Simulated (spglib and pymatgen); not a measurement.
**Tb₂Ni₂Sn in Immm**

Space group Immm (No. 71); a = 4.2541 Å, b = 5.6255 Å, c = 8.3016 Å, α = 90.00°, β = 90.00°, γ = 90.00°

```tsv
atom	site	symmetry	x	y	z
Tb	4j	mm2	0.0000	0.5000	0.2021
Ni	4h	m2m	0.0000	0.2111	0.5000
Sn	2a	mmm	0.0000	0.0000	0.0000
```

**Question.** Describe the stacking of atomic layers parallel to (110) and the surface mesh of an ideal cut.

**Answer.** Surface mesh 5.447 Å × 5.447 Å, angle 99.3°, area 29.28 Å². The stacking repeats (up to a lateral shift) every 3.393 Å. Layers (atoms within 0.1 Å grouped), per mesh:

```csv
layer,height (Å),atoms,gap to next (Å)
1,0.00,Ni,0.72
2,0.72,Sn,0.72
3,1.43,Ni,0.98
4,2.41,Tb2,0.98
```

Structure: Materials Project mp-1068217, relaxed with DFT. By spglib and pymatgen, symprec 0.01 Å.
